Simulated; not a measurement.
# Stack of 1T-SnS2 under 1T-SnSSe, shifted by a third of the diagonal in a perpendicular field

Aim: how the stack of 1T-SnS2 under 1T-SnSSe, shifted by a third of the diagonal screens a field along its normal, and what the field does to its bands. A positive field points along +c.

Method: plane-wave DFT, PBE-D3(BJ), built-in PAW.

## (1) The starting structure

The cell holds 6 atoms: 3 S, 2 Sn and 1 Se. Cell: a = 3.743 Å, b = 3.743 Å, c = 44.813 Å, α = 90.0°, β = 90.0°, γ = 120.0°. Regions: layer 1: 1T-SnS2, 3 atoms (2 S and 1 Sn); layer 2: 1T-SnSSe, 3 atoms (1 Se, 1 Sn and 1 S). Vacuum lies along c.

## (2) Relaxing the slab

The starting cell is a guess, so the in-plane lattice and the atoms are relaxed first, with the slab cut off from its images along the normal.

input.yaml reads:

```yaml
crystal:
  lattice:
    - [3.7425, 0.0, 0.0]
    - [-1.87125, 3.2411000737, 0.0]
    - [0.0, 0.0, 44.8130378643]
  atoms:
    - { symbol: S, position: [0.6666666667, 0.3333333333, 0.4228680068] }
    - { symbol: Sn, position: [0.0, 0.0, 0.4431206713] }
    - { symbol: S, position: [0.3333333333, 0.6666666667, 0.4633733358] }
    - { symbol: Se, position: [0.0, 0.0, 0.5314338857] }
    - { symbol: Sn, position: [0.3333333333, 0.6666666667, 0.5571729091] }
    - { symbol: S, position: [0.6666666667, 0.3333333333, 0.5771319932] }
  periodic: [true, true, false]
kpoints:
  mp_grid: { grid: [12, 12, 1] }
hamiltonian:
  xc: pbe
  dispersion: d3bj
scf:
  occupations: { method: fermi_dirac, width: 0.05 }
  convergence: { dr2_threshold: 1.0e-09 }
relax:
  f_tol: 0.004
  max_steps: 90
  cell: {}
output:
  write_potential: true
  write_density: true
  volumetric_format: npy
```

The run is started by

```bash
> dft run input.yaml --threads 2 --pin off --max-ram 3072MiB --backend cpu --events-out ev --progress --plain --runs-dir out
```

Numbers of over 12 decimals in the logs are rounded to 6 here.

The program printed:

```text
Warning: relax.cell: scf.convergence.dr2_threshold = 1e-9 eV is looser than the 2.09752916473e-10 eV advised for a relaxation that steers and ends on the stress (1e-10 eV for each atom of the cell: 6, times the square of relax.cell.stress_2d_tol = 0.05 N/m over 16.9 Å (the atoms' height at the walk's start and 5 Å past either face), 2.956e-2 GPa, over a crystal's default 0.05). What an SCF threshold leaves in a stress goes as its square root, and in the free energy as the threshold itself, and one threshold admits the most on a small cell: [figures from the program's tests cut] Set scf.convergence.dr2_threshold to 2.09752916473e-10 eV or tighter. [rest of the remark cut]
Engine: dft, aarch64-unknown-linux-gnu
Pseudopotentials: kind: paw
Pseudopotential: S, paw, valence charge 6, recommended cutoff 420 eV (normal), S.paw
Pseudopotential: Sn, paw, valence charge 14, recommended cutoff 420 eV (normal), Sn.paw
Pseudopotential: Se, paw, valence charge 16, recommended cutoff 420 eV (normal), Se.paw
Functional definition: PBE
  parameter kappa = 0.804
  parameter beta = 0.066725
  exchange = pbe_x(kappa = kappa, mu = beta*pi^2/3)
  correlation = pbe_c(beta = beta)
Crystal: 6 atoms, lattice volume = 543.574 Å³
Basis set: ecut = 420 eV, 10649 PW (Γ), exchange–correlation on 54×54×600 points (8 copies of the dense FFT grid, shifted against one another)
Bands: 38, of which v1, the nominal top of the filled ones, is band 31 counted from 1 (30 counted from 0)
Symmetry: 6 space group operations
Space group: P3m1 (ITA 156), of the structure as read, at distance tolerance 8.2e-5 Å
k-points: 19 of 144 (time reversal used)
Non-local potential: S, projectors of the file, l = 0: 2, l = 1: 2, l = 2: 2
Non-local potential: Sn, projectors of the file, l = 0: 2, l = 1: 2, l = 2: 2, l = 3: 2
Non-local potential: Se, projectors of the file, l = 0: 2, l = 1: 2, l = 2: 3, l = 3: 1
PAW form: soft (Blöchl's): semilocal exchange-correlation on the pseudo side does not see the compensation charge
PAW one-centre angular grid: S, 110 points (default); XC on 64 Gauss nodes
PAW one-centre angular grid: Sn, 590 points (default); XC on 64 Gauss nodes
PAW one-centre angular grid: Se, 590 points (default); XC on 64 Gauss nodes
Initial density: superposition of atomic densities (neutral atoms: chi_scale 0, normalization atom), corrected by the library's trained network
Initial wavefunctions: pseudopotential atomic-orbital guess
Functional: x = pbe(κ = 0.804, μ = 0.219515), c = pbe(β = 0.066725)
SCF iter   1: F=—  HF=-20221.477560 eV  |F-HF|=—  |Δ(HF+E_count)|=         —  Δρ=2.18e-3  dr2=6.33e-2  ethr=1.77e-3  ⟨swp⟩=19.4  Hψ=6022  notcnv=0  defer=6
preconditioner: auto → Resta (q_TF=auto, 1.900 Å⁻¹)  ε∞=1.5  [insulator: Δε(μ)=1.224 eV  Ē_g=16.640 eV  σ=0.050 eV  W_gap=1.00  n_scr=26 (ndim 8)  ℏωp=11.5 eV  f_vac=0.761  D(μ)=0.00/eV (n_scr^D=0)  ε∞_Penn≈1.5  vacuum switching on, ρ_ref=2.0e-2 e/Å³]
SCF iter   2: F=—  HF=-20221.468539 eV  |F-HF|=—  |Δ(HF+E_count)|=   9.02e-3  Δρ=1.18e-3  dr2=5.78e-2  ethr=1.02e-4  ⟨swp⟩=4.4  Hψ=1870  notcnv=0  defer=47
SCF iter   3: F=—  HF=-20221.460728 eV  |F-HF|=—  |Δ(HF+E_count)|=   7.81e-3  Δρ=5.44e-4  dr2=4.90e-3  ethr=9.33e-5  ⟨swp⟩=3.9  Hψ=1109  notcnv=0  defer=45
SCF iter   4: F=—  HF=-20221.460666 eV  |F-HF|=—  |Δ(HF+E_count)|=   6.24e-5  Δρ=2.66e-4  dr2=6.84e-4  ethr=7.91e-6  ⟨swp⟩=3.4  Hψ=1441  notcnv=0  defer=44
SCF iter   5: F=—  HF=-20221.460874 eV  |F-HF|=—  |Δ(HF+E_count)|=   2.08e-4  Δρ=1.33e-4  dr2=2.13e-4  ethr=1.10e-6  ⟨swp⟩=3.4  Hψ=1409  notcnv=0  defer=43
SCF iter   6: F=—  HF=-20221.460998 eV  |F-HF|=—  |Δ(HF+E_count)|=   1.23e-4  Δρ=4.40e-5  dr2=1.78e-5  ethr=3.44e-7  ⟨swp⟩=3.5  Hψ=1386  notcnv=0  defer=43
SCF iter   7: F=—  HF=-20221.461006 eV  |F-HF|=—  |Δ(HF+E_count)|=   8.57e-6  Δρ=1.92e-5  dr2=1.46e-6  ethr=2.87e-8  ⟨swp⟩=3.3  Hψ=1475  notcnv=0  defer=43
SCF iter   8: F=—  HF=-20221.460983 eV  |F-HF|=—  |Δ(HF+E_count)|=   2.29e-5  Δρ=4.22e-6  dr2=8.93e-8  ethr=2.35e-9  ⟨swp⟩=3.3  Hψ=1612  notcnv=0  defer=43
SCF iter   9: F=—  HF=-20221.460983 eV  |F-HF|=—  |Δ(HF+E_count)|=   5.55e-8  Δρ=1.10e-6  dr2=9.52e-9  ethr=1.44e-10  ⟨swp⟩=3.5  Hψ=1554  notcnv=0  defer=43
SCF iter  10: F=-20221.460983 eV  HF=-20221.460983 eV  |F-HF|=3.86e-9  |Δ(HF+E_count)|=   1.38e-8  Δρ=3.09e-7  dr2=6.34e-10  ethr=1.61e-12  ⟨swp⟩=11.1  Hψ=6723  notcnv=0
SCF 1 converged in 10 iterations: F = -20221.460983 eV  dr2 = 6.34e-10
  greatest PAW one-centre occupation: 1.000 electrons in one spin orbital (limit 2), on the Se atom at site 3 (counted from 0), in its partial waves of l = 2
relax step   1: F+E_penalty+E_count = -20221.46098331 eV  Δ(F+E_penalty+E_count) = +0.000e0 eV  max|allowed force component| = 5.675e0 eV/Å  Δτ_max = 0.0000 Å  P = +42.284 N/m  Ω = 543.574 Å³  fix = [c, alpha, beta]  reactions: c +0.000 N/m  (10 SCF iters, accepted)
Crystal: 6 atoms, lattice volume = 559.374 Å³
Basis set: ecut = 420 eV, 10973 PW (Γ), exchange–correlation on 54×54×600 points (8 copies of the dense FFT grid, shifted against one another)
Initial density: handed on by an earlier stage of this run
Initial wavefunctions: those handed on with the density
iter 1 solved again at ethr=3.58e-4 eV; its pass at ethr=3.10e-3 eV (dr2=2.22e-1 eV) is discarded
SCF iter   1: F=—  HF=-20225.233071 eV  |F-HF|=—  |Δ(HF+E_count)|=         —  Δρ=5.34e-3  dr2=2.19e-1  ethr=3.58e-4  ⟨swp⟩=4.5  Hψ=5557  notcnv=0  defer=1
preconditioner: auto → Resta (q_TF=auto, 1.891 Å⁻¹)  ε∞=1.5  [insulator: Δε(μ)=0.993 eV  Ē_g=16.145 eV  σ=0.050 eV  W_gap=1.00  n_scr=26 (ndim 8)  ℏωp=11.3 eV  f_vac=0.757  D(μ)=0.00/eV (n_scr^D=0)  ε∞_Penn≈1.5  vacuum switching on, ρ_ref=1.9e-2 e/Å³]
SCF iter   2: F=—  HF=-20225.179346 eV  |F-HF|=—  |Δ(HF+E_count)|=   5.37e-2  Δρ=2.39e-3  dr2=1.62e-2  ethr=3.53e-4  ⟨swp⟩=5.4  Hψ=1442  notcnv=0  defer=7
SCF iter   3: F=—  HF=-20225.179302 eV  |F-HF|=—  |Δ(HF+E_count)|=   4.44e-5  Δρ=1.17e-3  dr2=6.39e-3  ethr=2.61e-5  ⟨swp⟩=3.7  Hψ=1553  notcnv=0  defer=23
SCF iter   4: F=—  HF=-20225.181226 eV  |F-HF|=—  |Δ(HF+E_count)|=   1.92e-3  Δρ=6.12e-4  dr2=1.60e-2  ethr=1.03e-5  ⟨swp⟩=4.1  Hψ=1566  notcnv=0  defer=27  recentre
SCF iter   5: F=—  HF=-20225.179229 eV  |F-HF|=—  |Δ(HF+E_count)|=   2.00e-3  Δρ=1.43e-4  dr2=6.61e-4  ethr=1.03e-5  ⟨swp⟩=3.9  Hψ=1230  notcnv=0  defer=32
SCF iter   6: F=—  HF=-20225.179222 eV  |F-HF|=—  |Δ(HF+E_count)|=   6.84e-6  Δρ=9.49e-5  dr2=2.26e-4  ethr=1.07e-6  ⟨swp⟩=3.2  Hψ=1326  notcnv=0  defer=29
[...]
relax step   5: F+E_penalty+E_count = -20227.37710684 eV  Δ(F+E_penalty+E_count) = -1.969e-1 eV  max|allowed force component| = 2.545e-1 eV/Å  Δτ_max = 0.2000 Å  P = -1.046 N/m  Ω = 550.721 Å³  energy of the carried Pulay correction = -9.507e-4 eV  fix = [c, alpha, beta]  reactions: c -0.000 N/m  (12 SCF iters, accepted)
[...]
relax step   6: F+E_penalty+E_count = -20227.46058595 eV  Δ(F+E_penalty+E_count) = -8.348e-2 eV  max|allowed force component| = 2.175e-1 eV/Å  Δτ_max = 0.1897 Å  P = -0.612 N/m  Ω = 537.725 Å³  energy of the carried Pulay correction = +7.874e-4 eV  fix = [c, alpha, beta]  reactions: c -0.000 N/m  (12 SCF iters, accepted)
[...]
relax step   7: F+E_penalty+E_count = -20227.47845427 eV  Δ(F+E_penalty+E_count) = -1.787e-2 eV  max|allowed force component| = 1.947e-1 eV/Å  Δτ_max = 0.1459 Å  P = -0.272 N/m  Ω = 536.761 Å³  energy of the carried Pulay correction = +9.180e-4 eV  fix = [c, alpha, beta]  reactions: c -0.000 N/m  (11 SCF iters, accepted)
[...]
relax step   8: F+E_penalty+E_count = -20227.48205570 eV  Δ(F+E_penalty+E_count) = -3.601e-3 eV  max|allowed force component| = 1.073e-2 eV/Å  Δτ_max = 0.0232 Å  P = +0.048 N/m  Ω = 533.358 Å³  energy of the carried Pulay correction = +1.381e-3 eV  fix = [c, alpha, beta]  reactions: c +0.000 N/m  (10 SCF iters, accepted)
[...]
relax step   9: F+E_penalty+E_count = -20227.48206333 eV  Δ(F+E_penalty+E_count) = -7.631e-6 eV  max|allowed force component| = 1.536e-3 eV/Å  Δτ_max = 0.0036 Å  P = +0.003 N/m  Ω = 533.515 Å³  energy of the carried Pulay correction = +1.359e-3 eV  fix = [c, alpha, beta]  reactions: c +0.000 N/m  (9 SCF iters, accepted)
Basis set: ecut = 420 eV, 10469 PW (Γ), exchange–correlation on 50×50×600 points (8 copies of the dense FFT grid, shifted against one another)
Initial wavefunctions: pseudopotential atomic-orbital guess (no wavefunctions were taken with the density)
iter 1 solved again at ethr=3.99e-7 eV; its pass at ethr=3.10e-3 eV (dr2=2.48e-4 eV) is discarded
SCF iter   1: F=—  HF=-20227.481441 eV  |F-HF|=—  |Δ(HF+E_count)|=         —  Δρ=9.07e-6  dr2=6.03e-8  ethr=3.99e-7  ⟨swp⟩=5.2  Hψ=7947  notcnv=0
eigensolver tolerance schedule: the retry pair's looser diagonalisation over-reported the residual by 4103.30 of it (diagonalisation noise at 1.12 of the residual, at the tolerance the schedule requests for it); recorded, not acted on — ethr = c·dr2/N_el stays at c = 1.0e-1
SCF iter   2: F=—  HF=-20227.481435 eV  |F-HF|=—  |Δ(HF+E_count)|=   6.33e-6  Δρ=4.68e-6  dr2=2.05e-8  ethr=9.73e-11  ⟨swp⟩=5.7  Hψ=2646  notcnv=0
SCF iter   3: F=—  HF=-20227.481435 eV  |F-HF|=—  |Δ(HF+E_count)|=   7.14e-8  Δρ=1.86e-6  dr2=1.52e-7  ethr=3.31e-11  ⟨swp⟩=2.7  Hψ=1314  notcnv=0  recentre
SCF iter   4: F=—  HF=-20227.481435 eV  |F-HF|=—  |Δ(HF+E_count)|=   1.42e-8  Δρ=8.13e-7  dr2=1.37e-8  ethr=3.31e-11  ⟨swp⟩=3.8  Hψ=1601  notcnv=0
SCF iter   5: F=-20227.481435 eV  HF=-20227.481435 eV  |F-HF|=9.09e-11  |Δ(HF+E_count)|=   1.12e-9  Δρ=3.87e-7  dr2=6.48e-10  ethr=1.61e-12  ⟨swp⟩=15.8  Hψ=6390  notcnv=0
SCF 10 converged in 5 iterations: F = -20227.481435 eV  dr2 = 6.48e-10
relax step  10: F+E_penalty+E_count = -20227.48143520 eV  Δ(F+E_penalty+E_count) = +6.281e-4 eV  max|allowed force component| = 1.564e-3 eV/Å  Δτ_max = 0.0000 Å  P = -0.049 N/m  Ω = 533.515 Å³  fix = [c, alpha, beta]  reactions: c -0.000 N/m  stress off target by 4.89e-2 N/m on what of the cell is left free  SCF on the basis re-selected at this cell (its energy is not comparable with the rows above)  (5 SCF iters)
basis re-selected at this cell: Δ(F+E_penalty+E_count) = +6.281e-4 eV, ΔP = -0.052 N/m vs the last step (what re-selecting the basis moved, of the pressure what is left beyond the Pulay correction that the steps carried, after the strain that the cell walked since its last selection, with what the two solves' SCF thresholds leave and, on support functions, any second-order correction that the steps lacked; it is no measure of the basis error at this ecutwfc). The dense FFT grid was sized anew with the basis: this SCF ran on 25×25×300 points, the steps before it on 27×27×300, so part of this shift can come from that change (see relax.cell in the input reference). [rest of the remark cut]
WARN: The output density's exchange-correlation potential varies sharply where the density is thin. Do not read a vacuum level from v_tot or v_xc, or from such a field of the output density. On a cell that repeats whose density bears no net charge and no dipole along the vacuum's axis use v_es (v_loc + v_h of the components); under efield.dipole_correction with no amplitude use v_es + v_field, which holds any externa [...]
SCF converged after 5 iterations
Free energy (F): -20227.481435 eV
Harris-Foulkes:  -20227.481435 eV  (|F-HF|=9.09e-11)
Internal energy: -20227.481244 eV  (E = F + TS)
E sigma→0 (E₀):  -20227.481340 eV
Entropy (-TS):   -0.000191 eV (-0.032 meV/atom)
Fermi energy:    -5.796500 eV
--- Per-component energies (eV) ---
  E_band       = -1443.855813
  E_kinetic    = 812.346709
  E_local      = -230840.009181  (includes V_loc(G=0)·N_el)
  E_nonlocal   = -570.929333
  E_hartree    = 115113.751065
  E_xc         = -1156.512040
  E_vxc        = -548.133963  (∫ρ·V_xc dr)
  E_paw        = -11996.587909  (= ΣΔE_a)
  E_vpaw       = -524.634317  (= ΣTr[D̂ρ^β])
  E_aug_tail   = -0.000604  (compensation charges beyond the density's cutoff)
  E_ewald      = 108412.151307
  E_disp       = -1.691259  (pairwise vdW)
  E_smearing   = -0.000191  (= −TS)
  E_closure    = -0.000000  (closes the sum)
  Σ components = -20227.481435   (vs F -20227.481435, Δ=0.00e0)
--- Forces (eV/Å), atoms counted from 1 ---
  atom   1  S      0.00000000     0.00000000    -0.00014508
  atom   2  Sn    -0.00000000     0.00000000    -0.00029513
  atom   3  S      0.00000000     0.00000000    -0.00093960
  atom   4  Se    -0.00000000     0.00000000     0.00001242
  atom   5  Sn    -0.00000000     0.00000000     0.00156317
  atom   6  S      0.00000000     0.00000000    -0.00019920
  max |Σ_I F_I| component: 3.42e-6 eV/Å
--- 2D stress c σ (N/m, compression-positive) ---
       -0.048922      -0.000000      -0.000000
       -0.000000      -0.048922       0.000000
       -0.000000       0.000000      -0.000000
  P = ½ c Tr σ = -0.0489 N/m
--- Band table (eV; the first three rows and the last of 19) ---
  k-point 0: bands = [... 27 lower, -7.0290, -7.0290, -6.0907, -6.0907, -4.7683, -3.9485, -3.2321, -2.6577, ... 3 higher]
  k-point 1: bands = [... 27 lower, -7.0555, -7.0540, -6.5182, -6.1097, -4.4084, -3.7478, -2.8485, -2.2446, ... 3 higher]
  k-point 2: bands = [... 27 lower, -7.4416, -7.0258, -6.8622, -6.1885, -4.1388, -3.6821, -2.3873, -1.8767, ... 3 higher]
  k-point 18: bands = [... 27 lower, -7.5961, -7.5877, -7.2172, -7.1547, -4.2622, -4.1237, -1.2587, -0.7690, ... 3 higher]
  the weakly bound empty levels are not read free of the cell's end (no_gap_told)
--- Relaxed structure (9 steps of the walk, 9 accepted, 1 SCFs on fresh bases) ---
  F+E_penalty+E_count = -20227.48143520 eV   max|allowed force component| = 1.564e-3 eV/Å   (the final SCF, on the basis selected at the relaxed cell)
  cell:  # Å, volume = 533.5153 Å³
    - [3.707711, -1.2874335367025847e-18, 0]
    - [-1.853856, 3.210972, 0]
    - [0, 0, 44.8130378643]
  atoms:
    - { symbol: S, position: [0.666667, 0.333333, 0.398732] }
    - { symbol: Sn, position: [-1.5484941905979583e-17, 0, 0.431473] }
    - { symbol: S, position: [0.333333, 0.666667, 0.464196] }
    - { symbol: Se, position: [3.444877243707097e-19, 0, 0.531693] }
    - { symbol: Sn, position: [0.333333, 0.666667, 0.568057] }
    - { symbol: S, position: [0.666667, 0.333333, 0.600950] }
```

Run time: 7.4 min. Hardware: 2 threads of Arm Neoverse N1, shared host; peak memory 0.85 GiB.

Relaxation path:

```
step  energy less that of the first step (eV)  largest force component (eV/Å)  volume (Å³)
   1                                   0.0000                          5.6752       543.57
   2                                  -3.7181                          3.4411       559.37
   3                                  -5.2553                          1.7018       560.17
   4                                  -5.7192                          0.6412       556.96
   5                                  -5.9161                          0.2545       550.72
   6                                  -5.9996                          0.2175       537.72
   7                                  -6.0175                          0.1947       536.76
   8                                  -6.0211                          0.0107       533.36
   9                                  -6.0211                          0.0015       533.52
 10*                                  -6.0205                          0.0016       533.52
```

Relaxation steps marked * repeat the geometry before them on a plane-wave basis chosen anew for their cell, so energy and pressure can jump there.

The run keeps the 6 symmetry operations that it works with, so distortions that break them were not tested.

```
cell as run  before  after  change
      a (Å)   3.743  3.708  -0.9 %
      b (Å)   3.743  3.708  -0.9 %
```

The atoms that moved most (Å, along periodic axes as changes of fractional coordinates times the final cell, across vacuum about the mean position):

```
atom     dx     dy      dz  length
  S1  0.000  0.000  -1.082   1.082
  S6  0.000  0.000   1.067   1.067
 Sn2  0.000  0.000  -0.522   0.522
 Sn5  0.000  0.000   0.488   0.488
  S3  0.000  0.000   0.037   0.037
 Se4  0.000  0.000   0.012   0.012
```

The relaxed structure:

```cif
data_structure
_symmetry_space_group_name_H-M 'P 1'
_symmetry_Int_Tables_number 1
_cell_length_a 3.7077
_cell_length_b 3.7077
_cell_length_c 44.8130
_cell_angle_alpha 90.000
_cell_angle_beta 90.000
_cell_angle_gamma 120.000
_cell_volume 533.52
loop_
_atom_site_label
_atom_site_type_symbol
_atom_site_fract_x
_atom_site_fract_y
_atom_site_fract_z
_atom_site_occupancy
S1 S 0.66667 0.33333 0.39873 1
Sn2 Sn 0.00000 0.00000 0.43147 1
S3 S 0.33333 0.66667 0.46420 1
Se4 Se 0.00000 0.00000 0.53169 1
Sn5 Sn 0.33333 0.66667 0.56806 1
S6 S 0.66667 0.33333 0.60095 1
```

Numbers from this step:

```yaml
energy_at_zero_smearing: -20227.4813 eV
```

The lattice constant a goes from 3.743 to 3.708 Å.

(Continued in part 2 of 2.)

[Logs are printed without paths, hosts, clocks, repeated set-up lines and the standing remarks that a program may print on its own settings, such as how far it seeks lower states.]

[Hosts, paths, dates, database ids (printed as entryN), source tags and the programs' standing remarks are cut or masked in the printed files.]

[Maps of the electrostatic potential energy from the program leave out the sawtooth potential of an applied field or a dipole correction, so their vacuum need not be flat; planar profiles and work functions include it.]
